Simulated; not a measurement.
**Sr2TiSnO6 (Fm-3m): a many-body input that goes wrong, and its mend**

A first try at the lowest exciton of Sr2TiSnO6 (Fm-3m), what the program said, and an input that works.

Main program and level: unnamed code; Bethe-Salpeter equation with static RPA screening on PBE, plane waves, PAW; PAW set soft_1.

### 1. The structure

Symmetry: Fm-3m, No. 225, cubic system. The conventional cell has a = 8.059 Å, b = 8.059 Å, c = 8.059 Å, α = 90.00°, β = 90.00°, γ = 90.00°. Sr has 12 O at 2.85 Å nearest. Ti has 6 O at 1.97 Å nearest. Sn has 6 O at 2.06 Å nearest. Nearest to O lie 1 Ti at 1.97 Å and 1 Sn at 2.06 Å and 4 Sr at 2.85 Å. Farther neighbours and most contacts between anions are not listed.

As a file:

```cif
data_structure
_symmetry_space_group_name_H-M 'P 1'
_symmetry_Int_Tables_number 1
_cell_length_a 5.6982
_cell_length_b 5.6982
_cell_length_c 5.6982
_cell_angle_alpha 60.000
_cell_angle_beta 60.000
_cell_angle_gamma 60.000
_cell_volume 130.83
loop_
_atom_site_label
_atom_site_type_symbol
_atom_site_fract_x
_atom_site_fract_y
_atom_site_fract_z
_atom_site_occupancy
Sr1 Sr 0.25000 0.25000 0.25000 1
Sr2 Sr 0.75000 0.75000 0.75000 1
Ti3 Ti 0.50000 0.50000 0.50000 1
Sn4 Sn 0.00000 0.00000 0.00000 1
O5 O 0.74411 0.25589 0.25589 1
O6 O 0.25589 0.74411 0.74411 1
O7 O 0.25589 0.74411 0.25589 1
O8 O 0.74411 0.25589 0.74411 1
O9 O 0.25589 0.25589 0.74411 1
O10 O 0.74411 0.74411 0.25589 1
```

The cell and positions are those that the Materials Project relaxed with its own functionals (PBE, PBE+U or r2SCAN), kept fixed. The default PAW set here is soft_1. Its files were made with PBE.

### 2. First try

input.yaml

```yaml
crystal:
  lattice:
    - [0.0, 4.02926758, 4.02926758]
    - [4.02926758, 0.0, 4.02926758]
    - [4.02926758, 4.02926758, 0.0]
  atoms:
    - { symbol: Sr, position: [0.25, 0.25, 0.25] }
    - { symbol: Sr, position: [0.75, 0.75, 0.75] }
    - { symbol: Ti, position: [0.5, 0.5, 0.5] }
    - { symbol: Sn, position: [0.0, 0.0, 0.0] }
    - { symbol: O, position: [0.74410874, 0.25589126, 0.25589126] }
    - { symbol: O, position: [0.25589126, 0.74410874, 0.74410874] }
    - { symbol: O, position: [0.25589126, 0.74410874, 0.25589126] }
    - { symbol: O, position: [0.74410874, 0.25589126, 0.74410874] }
    - { symbol: O, position: [0.25589126, 0.25589126, 0.74410874] }
    - { symbol: O, position: [0.74410874, 0.74410874, 0.25589126] }
kpoints:
  mp_grid: { grid: [2, 2, 2] }
hamiltonian:
  xc: pbe
  pseudopotentials: { kind: paw, paw: { folder: soft_1 } }
scf:
  occupations: { method: fixed }
gw:
  n_empty_bands: 138
  ecut_chi: 60
  qp_bands: [v3, c3]
  qp_kpoints: band_edges
  screening: { model: contour_deformation }
  q_mesh: [1, 1, 1]
  bse: { transition_bands: [v2, c2] }
```

Command:

```sh
$ dft run input.yaml --threads 2 --pin off --max-ram 92160MiB --backend cpu --events-out ev --progress --plain --runs-dir out
```

Numbers of over 12 decimals in the logs are rounded to 6 here.

What it wrote:

```text
Error: inconsistent input (gw.bse, gw.q_mesh): the BSE direct kernel pairs every (k, k′) transition, so its q = k − k′ transfer set is the full k-mesh — a coarser gw.q_mesh cannot host it; drop q_mesh (the screening then runs on the k-mesh) or drop the bse: block
```

Elapsed: 0.06 s, on 2 threads of AMD EPYC 7R13 (Zen 3), shared host; peak memory 0.039 GiB.

**What went wrong?**

The run ended with an error.

The program's message: “Error: inconsistent input (gw.bse, gw.q_mesh): the BSE direct kernel pairs every (k, k′) transition, so its q = k − k′ transfer set is the full k-mesh — a coarser gw.q_mesh cannot host it; drop q_mesh …”

The fault: q mesh beside excitons. The electron-hole kernel needs every transfer of the k mesh.

### 3. A better input

Light makes an electron and a hole together. The Bethe-Salpeter equation adds their screened attraction and their exchange, in a window of bands around the gap. The screening is rebuilt for this mesh, statically, with 212 empty bands and 150 eV, which need not match the G0W0 run that gave the shift.

Changes to input.yaml since step 2:

```diff
@@ -17,3 +17,3 @@
 kpoints:
-  mp_grid: { grid: [2, 2, 2] }
+  mp_grid: { grid: [4, 4, 4] }
 hamiltonian:
@@ -24,8 +24,14 @@
 gw:
-  n_empty_bands: 138
-  ecut_chi: 60
-  qp_bands: [v3, c3]
-  qp_kpoints: band_edges
-  screening: { model: contour_deformation }
-  q_mesh: [1, 1, 1]
-  bse: { transition_bands: [v2, c2] }
+  n_empty_bands: 212
+  ecut_chi: 150
+  qp_bands: [v1, c1]
+  qp_kpoints: []
+  bse:
+    transition_bands: [v17, c7]
+    qp_source: scissors
+    spin: both
+    broadening: 0.15
+    e_max: 11
+    de: 0.1
+    n_excitons: 12
+    scissors: 1.871
```

Command:

```sh
$ dft run input.yaml --threads 2 --pin off --max-ram 92160MiB --backend cuda --events-out ev --progress --plain --runs-dir out --devices 1 --max-vram 13GiB
```

What it wrote:

```text
GPUs: using 1 of 1 available (devices: 1).
[...]
device memory: the entry about to start is reckoned to put 1.9 GiB on a device that reports 32.6 GiB free (of which the cap on the GPU budget leaves the run 13.0 GiB)
GPU FFT provider: cuFFT
GPU libraries: cuBLAS 13.8.2, cuFFT 12.4.0, cuSOLVER 12.3.4
Crystal: 10 atoms, lattice volume = 130.830 Å³
Basis set: ecut = 420 eV, 2637 PW (Γ)
Bands: 51, of which v1, the nominal top of the filled ones, is band 41 counted from 1 (40 counted from 0)
Symmetry: 48 space group operations
[...]
k-points: 8 of 64
[...]
GPU buffer pool allocated for 64000 grid points (all kernels)
GPU transforms: local potential and band sums: pruned to the plane-wave sphere, on 40×40×40
[...]
SCF iter   1: F=—  HF=-19029.688531 eV  |F-HF|=—  |Δ(HF+E_count)|=         —  Δρ=5.11e-2  dr2=3.95e0  ethr=3.10e-3  ⟨swp⟩=5.1  Hψ=1467  notcnv=0  defer=57
[...]
no quasiparticle row is asked (gw.qp_kpoints: []): no self-energy is formed
--- BSE, the full Hamiltonian: transition bands 25..48 (1-based), QP source scissors Δ = 1.8710 eV, η = 0.1500 eV ---
  direct gap over the transition bands E_g = 4.9490 eV
  independent-particle ε₂ (isotropic): the first peak in photon energy that reaches 0.5 of the largest value on the photon grid stands at 5.8000 eV
  singlet: D = 7786 transitions (at most N_k N_v N_c = 64·17·9), matrices of 20.22 MB by symmetry, their asymmetry as assembled 1.46e-12
    solver: dense (7786 poles)
    ε₂ (isotropic): the first peak in photon energy that reaches 0.5 of the largest value on the photon grid stands at 4.8000 eV
    lowest excitons Ω (binding E_g − Ω): Ω1 = 4.0863 eV (0.8627 eV) Ω2 = 4.2385 eV (0.7105 eV) Ω3 = 4.2385 eV (0.7105 eV)
  triplet (exchange-off; dark — its exciton energies are the physical product): D = 7786 transitions (at most N_k N_v N_c = 64·17·9), matrices of 20.22 MB by symmetry, their asymmetry as assembled 1.46e-12
    solver: dense (7786 poles)
[...]
[key lines of the parts left out:]
SCF converged after 9 iterations
Free energy (F): -19028.735022 eV
Fermi energy:    9.332764 eV
```

It took 15 s on 1 × NVIDIA H100 80GB HBM3 (shared by 6 runs) with 2 threads; peak memory 2 GiB; 24 s of CPU time.

This step gave:

```
RPA ε∞ on this mesh (eigenvalues)                : 4.787, 4.787, 4.787
lowest singlet exciton                           : 4.086 eV
binding of the lowest state below the direct gap : 0.8627 eV
direct gap of the transition levels              : 4.949 eV
transitions in the window                        : 7786
lowest triplet exciton                           : 3.946 eV
triplet binding                                  : 1.003 eV
```

The lowest singlet stands at 4.086 eV, 0.863 eV under the least direct gap on its mesh.

### 4. Outcome

```
first try  : refused after 0.06 s
better run : lowest singlet 4.09 eV (4×4×4 mesh, bands v17 to c7, scissors 1.871 eV, screening to 150 eV, broadening 0.15 eV)
```

**Reading.** Without the fault the step runs. The lowest singlet lies at 4.086 eV, 0.863 eV below the direct gap of 4.949 eV; all 12 listed states are dark or nearly so. The many-body steps are scalar-relativistic: spin-orbit coupling is not in them.

[Paths, hosts, dates, memory and timing lines, banners, echoed tables and standing remarks are left out of the program output.]

[Logs are printed without paths, hosts, clocks, repeated set-up lines and the standing remarks that a program may print on its own settings, such as how far it seeks lower states.]

[Runs of the session that timed out or met a known fault of the program may be left out.]

[Cells called generated may have been cut or substituted from an entry of the Crystallography Open Database or the Materials Project.]

[Hosts, paths, dates, database ids (printed as entryN), source tags and the programs' standing remarks are cut or masked in the printed files.]
